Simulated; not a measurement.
# 1T-ZnBrI bilayer (like faces together) in a perpendicular field, part 3 of 4

Wanted: the out-of-plane response of the 1T-ZnBrI bilayer (like faces together). A positive field points along +c.

Plane-wave DFT, r2SCAN-D4, built-in PAW.

So far. Step 7 (Single point, field -0.3 V/Å): The dipole is -0.213 e·Å, and the gap 1.979 eV.

## (8) Response, atoms held

This step: plane-wave DFT, r2SCAN-D4, built-in PAW; response to a field along the normal, atoms held.

The dipoles give the slope, and the difference of two potentials shows where the field is screened.

This step gave:

| Quantity | Value |
| --- | --- |
| equivalent conductor thickness p/(ε₀AE) | 9.695 Å |
| distance between the outer atoms | 9.434 Å |

Table of dipole of the cell by applied field:

```
applied field (V/Å)  dipole of the cell (e·Å)
             -0.300                    -0.213
             -0.100                   -0.0708
              0.000                    1.7e-4
              0.100                    0.0712
              0.500                     0.356
```

Local field over the applied field, running mean. From the potentials at -0.1 and 0.1 V/Å; running mean over 2.5 Å. Table of local field over applied field by z:

```
z (Å)  local field over applied field
    5                           0.996
    6                           0.960
    7                           0.772
    8                           0.429
    9                           0.154
   10                           0.132
   11                           0.161
   12                           0.231
   13                           0.426
   14                           0.483
   15                           0.307
   16                           0.180
   17                           0.142
   18                           0.125
   19                           0.283
   20                           0.631
   21                           0.906
   22                           0.989
   23                           0.999
```

Electrons, planar mean, per unit field. Table of induced electron density by z:

z (Å), induced electron density (e/Å³ per V/Å) and a bar from the least value:
```
      4.5    0.00000 ###############
      5.0    0.00002 ###############
      5.5    0.00005 ###############
      6.0    0.00018 ################
      6.5    0.00055 ##################
      7.0    0.00143 #####################
      7.5    0.00290 ############################
      8.0    0.00337 ##############################
      8.5    0.00136 #####################
      9.0    0.00086 ###################
      9.5   -0.00021 ##############
     10.0   -0.00168 ########
     10.5   -0.00048 #############
     11.0    0.00105 ####################
     11.5    0.00068 ##################
     12.0   -0.00081 ############
     12.5   -0.00177 #######
     13.0   -0.00298 ##
     13.5   -0.00120 ##########
     14.0    0.00154 ######################
     14.5    0.00299 ############################
     15.0    0.00157 ######################
     15.5    0.00069 ##################
     16.0   -0.00093 ###########
     16.5   -0.00086 ###########
     17.0    0.00072 ##################
     17.5    0.00159 ######################
     18.0    0.00014 ################
     18.5   -0.00108 ##########
     19.0   -0.00154 ########
     19.5   -0.00345 
     20.0   -0.00270 ###
     20.5   -0.00128 ##########
     21.0   -0.00048 #############
     21.5   -0.00015 ###############
     22.0   -0.00005 ###############
     22.5   -0.00001 ###############
     23.0    0.00000 ###############
```

The smaller of the gaps on the path and on the k-mesh, counted as 0 under 0.03 eV. The gap by applied field:

```
applied field (V/Å)  gap (eV)
             -0.300      1.98
             -0.100      2.37
              0.000      2.54
              0.100      2.40
              0.500      1.60
```

By hand: between -0.1 and 0.1 V/Å the dipole changes by 0.1420 e·Å, a slope of 0.7102 e·Å²/V. A perfect conductor of thickness t has p = ε₀AEt, so t = 180.95 × 0.7102 / 13.255 = 9.70 Å (e/ε₀ = 180.95 V·Å, A in Å²).

The induced dipole is that of a conductor 9.70 Å thick.

## (9) Relaxing in the field, field 0.1 V/Å

This step: plane-wave DFT, r2SCAN-D4, built-in PAW.

Now the atoms may follow the field. A weak field makes forces of meV/Å to tens of meV/Å, so the force tolerance is set well below the usual one.

Contents of input.yaml:

```yaml
crystal:
  lattice:
    - [3.9122342188, 0.0, 0.0]
    - [-1.9561171094, 3.388094219, 0.0]
    - [0.0, 0.0, 27.4340797263]
  atoms:
    - { symbol: I, position: [0.6666666667, 0.3333333333, 0.3280591181] }
    - { symbol: Zn, position: [0.0, 0.0, 0.3883163462] }
    - { symbol: Br, position: [0.3333333333, 0.6666666667, 0.4402633081] }
    - { symbol: I, position: [0.0, 0.0, 0.6719408819] }
    - { symbol: Zn, position: [0.3333333333, 0.6666666667, 0.6116865815] }
    - { symbol: Br, position: [0.6666666667, 0.3333333333, 0.5597373119] }
kpoints:
  mp_grid: { grid: [12, 12, 1] }
hamiltonian:
  xc: r2scan
  dispersion: d4
scf:
  occupations: { method: fermi_dirac, width: 0.02585 }
  convergence: { dr2_threshold: 1.0e-10 }
efield:
  axis: 3
  dipole_correction: true
  ramp_position: 0.9668
  ramp_width: 0.0663
  amplitude: 0.1
relax:
  f_tol: 0.001
  max_steps: 60
output:
  write_potential: true
  write_density: true
  volumetric_format: npy
```

Started as:

```
$ dft run input.yaml --threads 4 --pin off --max-ram 12288MiB --backend cpu --events-out ev --progress --plain --runs-dir out
```

Numbers of over 12 decimals in the logs are rounded to 6 here.

What it wrote:

```text
[...]
Crystal: 6 atoms, lattice volume = 363.639 Å³
Basis set: ecut = 500 eV, 9203 PW (Γ), exchange–correlation on 120×120×864 points (64 copies of the dense FFT grid, shifted against one another)
Bands: 44, of which v1, the nominal top of the filled ones, is band 36 counted from 1 (35 counted from 0)
Symmetry: 6 space group operations
[...]
k-points: 19 of 144 (time reversal used)
[...]
SCF iter   1: F=—  HF=-27298.109939 eV  |F-HF|=—  |Δ(HF+E_count)|=         —  Δρ=7.09e-3  dr2=1.51e-1  dr2_τ=8.96e-3  ethr=1.77e-3  p=-0.002 e·Å  D=-9.80e-4 V/Å  ΔV_dip=0.03 eV  dr2_dipole=3.01e-2  V_vac-E_F(+/−)=6.16/3.64 eV  ⟨swp⟩=14.3  Hψ=5168  notcnv=0  defer=9
[...]
SCF iter  12: F=-27298.102835 eV  HF=-27298.102835 eV  |F-HF|=1.89e-10  |Δ(HF+E_count)|=  7.28e-12  Δρ=1.19e-7  dr2=8.79e-11  dr2_τ=2.55e-12  ethr=1.00e-12  p=0.071 e·Å  D=3.54e-2 V/Å  ΔV_dip=-0.97 eV  dr2_dipole=1.07e-11  V_vac-E_F(+/−)=5.57/4.05 eV  ⟨swp⟩=6.5  Hψ=5129  notcnv=0
SCF 1 converged in 12 iterations: F = -27298.102835 eV  dr2 = 8.79e-11
[...]
relax step   1: F+E_penalty+E_count = -27298.10283467 eV  Δ(F+E_penalty+E_count) = +0.000e0 eV  max|allowed force component| = 4.328e-2 eV/Å  Δτ_max = 0.0000 Å  (12 SCF iters, accepted)
[...]
SCF iter   9: F=-27298.103066 eV  HF=-27298.103066 eV  |F-HF|=0.00e0  |Δ(HF+E_count)|=  2.33e-10  Δρ=6.53e-8  dr2=4.71e-11  dr2_τ=6.78e-13  ethr=1.00e-12  p=0.077 e·Å  D=3.84e-2 V/Å  ΔV_dip=-1.05 eV  dr2_dipole=2.01e-13  V_vac-E_F(+/−)=5.54/4.11 eV  ⟨swp⟩=7.4  Hψ=4447  notcnv=0
SCF 2 converged in 9 iterations: F = -27298.103066 eV  dr2 = 4.71e-11
relax step   2: F+E_penalty+E_count = -27298.10306611 eV  Δ(F+E_penalty+E_count) = -2.314e-4 eV  max|allowed force component| = 9.163e-3 eV/Å  Δτ_max = 0.0050 Å  (9 SCF iters, accepted)
SCF iter   1: F=—  HF=-27298.103178 eV  |F-HF|=—  |Δ(HF+E_count)|=         —  Δρ=5.12e-5  dr2=2.91e-5  dr2_τ=4.26e-5  ethr=1.05e-6  p=0.077 e·Å  D=3.84e-2 V/Å  ΔV_dip=-1.05 eV  dr2_dipole=1.22e-5  V_vac-E_F(+/−)=5.55/4.11 eV  ⟨swp⟩=2.0  Hψ=1455  notcnv=0  defer=54
[...]
SCF iter   8: F=-27298.103083 eV  HF=-27298.103083 eV  |F-HF|=1.02e-10  |Δ(HF+E_count)|=  1.56e-10  Δρ=6.32e-8  dr2=1.32e-11  dr2_τ=2.32e-13  ethr=1.00e-12  p=0.076 e·Å  D=3.79e-2 V/Å  ΔV_dip=-1.04 eV  dr2_dipole=9.92e-14  V_vac-E_F(+/−)=5.55/4.10 eV  ⟨swp⟩=7.8  Hψ=4583  notcnv=0
SCF 3 converged in 8 iterations: F = -27298.103083 eV  dr2 = 1.32e-11
relax step   3: F+E_penalty+E_count = -27298.10308276 eV  Δ(F+E_penalty+E_count) = -1.666e-5 eV  max|allowed force component| = 2.013e-3 eV/Å  Δτ_max = 0.0014 Å  (8 SCF iters, accepted)
SCF iter   1: F=—  HF=-27298.103195 eV  |F-HF|=—  |Δ(HF+E_count)|=         —  Δρ=6.99e-6  dr2=2.23e-7  dr2_τ=1.96e-6  ethr=1.88e-8  p=0.076 e·Å  D=3.79e-2 V/Å  ΔV_dip=-1.04 eV  dr2_dipole=1.09e-8  V_vac-E_F(+/−)=5.55/4.10 eV  ⟨swp⟩=2.0  Hψ=1414  notcnv=0  defer=54
[...]
SCF iter   6: F=-27298.103084 eV  HF=-27298.103084 eV  |F-HF|=8.73e-11  |Δ(HF+E_count)|=  1.46e-10  Δρ=7.04e-8  dr2=2.11e-11  dr2_τ=4.51e-13  ethr=1.00e-12  p=0.076 e·Å  D=3.79e-2 V/Å  ΔV_dip=-1.04 eV  dr2_dipole=1.22e-13  V_vac-E_F(+/−)=5.55/4.10 eV  ⟨swp⟩=7.5  Hψ=4405  notcnv=0
SCF 4 converged in 6 iterations: F = -27298.103084 eV  dr2 = 2.11e-11
relax step   4: F+E_penalty+E_count = -27298.10308371 eV  Δ(F+E_penalty+E_count) = -9.493e-7 eV  max|allowed force component| = 4.331e-5 eV/Å  Δτ_max = 0.0003 Å  (6 SCF iters, accepted)
[...]
the band table was solved once a step of the walk had ended and its energy, with any forces and stress, was formed, with the checks that follow a solve (5300 applications of the Hamiltonian). They found nothing against the state; the energy, forces and stress were not computed again (output.eigenvalues in the input reference)
[...]
SCF iter   3: F=-27298.103084 eV  HF=-27298.103084 eV  |F-HF|=7.28e-11  |Δ(HF+E_count)|=  7.28e-11  Δρ=2.09e-8  dr2=1.98e-12  dr2_τ=2.94e-14  ethr=1.00e-12  p=0.076 e·Å  D=3.79e-2 V/Å  ΔV_dip=-1.04 eV  dr2_dipole=7.22e-14  V_vac-E_F(+/−)=5.55/4.10 eV  ⟨swp⟩=5.0  Hψ=3602  notcnv=0
SCF 5 converged in 3 iterations: F = -27298.103084 eV  dr2 = 1.98e-12
[...]
SCF converged after 3 iterations
[...]
Free energy (F): -27298.103084 eV
[...]
Internal energy: -27298.103084 eV  (E = F + TS)
E sigma→0 (E₀):  -27298.103084 eV
Fermi energy:    0.448657 eV
Dipole field:    D = 0.037907 V/Å  (p = 0.076178 e·Å, saw-weighted, corrected)
Work function:   not extracted (applied field tilts the vacuum); planar V_es + V_field profile in the machine report
[...]
--- Forces (eV/Å), atoms counted from 1 ---
  atom   1  I      0.00000000    -0.00000000     0.00004498
  atom   2  Zn    -0.00000000    -0.00000000    -0.00000343
  atom   3  Br     0.00000000     0.00000000    -0.00003672
  atom   4  I     -0.00000000    -0.00000000     0.00001741
  atom   5  Zn     0.00000000    -0.00000000     0.00000556
  atom   6  Br     0.00000000     0.00000000    -0.00001970
  max |Σ_I F_I| component: 8.09e-6 eV/Å
--- Band table (eV; the first three rows and the last of 19) ---
  k-point 0: bands = [... 32 lower, -0.9166, -0.9166, -0.7749, -0.7749, 2.1849, 2.7038, 4.4004, 4.5645, ... 4 higher]
  k-point 1: bands = [... 32 lower, -1.2742, -1.1342, -0.9704, -0.8292, 2.4435, 2.8635, 4.7026, 4.8624, ... 4 higher]
  k-point 2: bands = [... 32 lower, -1.9612, -1.7802, -1.1065, -0.9657, 2.8232, 3.0273, 4.7538, 5.0132, ... 4 higher]
  k-point 18: bands = [... 32 lower, -2.3291, -2.2576, -1.8818, -1.7971, 2.5154, 2.6780, 5.7019, 5.7900, ... 4 higher]
--- Relaxed structure (4 steps of the walk, 4 accepted, 0 SCFs on fresh bases) ---
  F+E_penalty+E_count = -27298.10308371 eV   max|allowed force component| = 4.331e-5 eV/Å
  atoms:
    - { symbol: I, position: [0.666667, 0.333333, 0.328002] }
    - { symbol: Zn, position: [0, 0, 0.388454] }
    - { symbol: Br, position: [0.333333, 0.666667, 0.440180] }
    - { symbol: I, position: [0, 0, 0.671879] }
    - { symbol: Zn, position: [0.333333, 0.666667, 0.611839] }
    - { symbol: Br, position: [0.666667, 0.333333, 0.559649] }
```

It took 87 s on 4 threads of Intel Xeon Platinum 8375C at 2.90GHz (Ice Lake), shared host; peak memory 1.6 GiB.

Hardly anything moved in the relaxation; the energy changed by under 0.2 meV an atom.

Numbers from this step:

```yaml
gap_on_the_k_mesh: 2.450 eV
dipole_along_the_normal: 0.07618 e·Å
```

The relaxation took 4 steps and lowered the energy by 2.5e-4 eV; the largest force on the free atoms ends at 4.3e-5 eV/Å.

The dipole is 0.0762 e·Å, and the gap on the mesh 2.450 eV.

## (10) Field on, atoms free, field -0.1 V/Å

The opposite sign, again from the field-free geometry; the difference of the two cancels what relaxes without a field.

input.yaml: that of step 9 with these lines changed.

```diff
@@ -25,3 +25,3 @@
   ramp_width: 0.0663
-  amplitude: 0.1
+  amplitude: -0.1
 relax:
```

What it wrote:

```text
[...]
Crystal: 6 atoms, lattice volume = 363.639 Å³
Basis set: ecut = 500 eV, 9203 PW (Γ), exchange–correlation on 120×120×864 points (64 copies of the dense FFT grid, shifted against one another)
Bands: 44, of which v1, the nominal top of the filled ones, is band 36 counted from 1 (35 counted from 0)
Symmetry: 6 space group operations
[...]
F+E_penalty+E_count = -27298.10305214 eV   max|allowed force component| = 2.217e-4 eV/Å
  atoms:
    - { symbol: I, position: [0.666667, 0.333333, 0.328097] }
    - { symbol: Zn, position: [0, 0, 0.388137] }
    - { symbol: Br, position: [0.333333, 0.666667, 0.440326] }
    - { symbol: I, position: [0, 0, 0.672024] }
    - { symbol: Zn, position: [0.333333, 0.666667, 0.611574] }
    - { symbol: Br, position: [0.666667, 0.333333, 0.559846] }
[key lines of the parts left out:]
SCF converged after 2 iterations
Free energy (F): -27298.103052 eV
Fermi energy:    0.441131 eV
Dipole field:    D = -0.037748 V/Å  (p = -0.075859 e·Å, saw-weighted, corrected)
```

Wall time 84 s (4 threads); peak memory 1.6 GiB.

Hardly anything moved in the relaxation; the energy changed by under 0.2 meV an atom.

This step gave:

* gap on the k-mesh: 2.430 eV
* dipole along the normal: -0.07586 e·Å

The relaxation took 4 steps and lowered the energy by 2.5e-4 eV; the largest force on the free atoms ends at 2.2e-4 eV/Å.

The dipole is -0.0759 e·Å, and the gap on the mesh 2.430 eV.

## (11) Response, atoms relaxed

This step: plane-wave DFT, r2SCAN-D4, built-in PAW; response to a field along the normal, atoms relaxed.

The same analysis on the two relaxed runs holds the ionic part too; their mesh is coarser, so small differences from the held value can come from that.

This step gave:

```yaml
equivalent_conductor_thickness_p_eps_0ae: 10.38 Å
distance_between_the_outer_atoms: 9.435 Å
```

Dipole of the cell against applied field:

```
applied field (V/Å)  dipole of the cell (e·Å)
            -0.1000                   -0.0759
             0.1000                    0.0762
```

Local field over the applied field, running mean. From the potentials at -0.1 and 0.1 V/Å; running mean over 2.5 Å. Table of local field over applied field by z:

z (Å), local field over applied field and a bar from the least value:
```
      4.5      0.999 ##############################
      5.0      0.996 ##############################
      5.5      0.986 ##############################
      6.0      0.956 #############################
      6.5      0.875 ###########################
      7.0      0.738 ########################
      7.5      0.637 #####################
      8.0      0.458 #################
      8.5      0.423 ################
      9.0      0.301 #############
      9.5      0.037 #######
     10.0     -0.260 
     10.5     -0.182 ##
     11.0     -0.104 ####
     11.5      0.037 #######
     12.0      0.234 ############
     12.5      0.543 ###################
     13.0      0.549 ###################
     13.5      0.289 #############
     14.0      0.347 ##############
     14.5      0.610 #####################
     15.0      0.504 ##################
     15.5      0.205 ###########
     16.0      0.081 ########
     16.5     -0.088 ####
     17.0     -0.228 #
     17.5     -0.224 #
     18.0      0.106 #########
     18.5      0.328 ##############
     19.0      0.418 ################
     19.5      0.472 #################
     20.0      0.656 ######################
     20.5      0.726 #######################
     21.0      0.880 ###########################
     21.5      0.960 #############################
     22.0      0.988 ##############################
     22.5      0.996 ##############################
     23.0      0.999 ##############################
```

Electrons, planar mean, per unit field. Table of induced electron density by z:

```
z (Å)  induced electron density (e/Å³ per V/Å)
  4.5                                   4.5e-6
  5.0                                   1.6e-5
  5.5                                   5.6e-5
  6.0                                   1.9e-4
  6.5                                   5.9e-4
  7.0                                  0.00168
  7.5                                  0.00404
  8.0                                  0.00731
  8.5                                   0.0228
  9.0                                   3.0e-4
  9.5                                  -0.0248
 10.0                                  -0.0252
 10.5                                   -0.103
 11.0                                   0.0962
 11.5                                   0.0158
 12.0                                   5.2e-4
 12.5                                 -0.00461
 13.0                                 -0.00877
 13.5                                 -0.00220
 14.0                                  0.00385
 14.5                                   0.0119
 15.0                                  0.00416
 15.5                                  -6.1e-4
 16.0                                  -0.0198
 16.5                                   -0.100
 17.0                                    0.101
 17.5                                   0.0208
 18.0                                   0.0400
 18.5                                  -0.0123
 19.0                                  -0.0271
 19.5                                 -0.00886
 20.0                                 -0.00423
 20.5                                 -0.00162
 21.0                                  -5.4e-4
 21.5                                  -1.7e-4
 22.0                                  -4.8e-5
 22.5                                  -1.4e-5
 23.0                                  -4.4e-6
```

The induced dipole is that of a conductor 10.38 Å thick.

[end of part 3 of 4]

[Logs are printed without paths, hosts, clocks, repeated set-up lines and the standing remarks that a program may print on its own settings, such as how far it seeks lower states.]

[Hosts, paths, dates, database ids (printed as entryN), source tags and the programs' standing remarks are cut or masked in the printed files.]

[Maps of the electrostatic potential energy from the program leave out the sawtooth potential of an applied field or a dipole correction, so their vacuum need not be flat; planar profiles and work functions include it.]
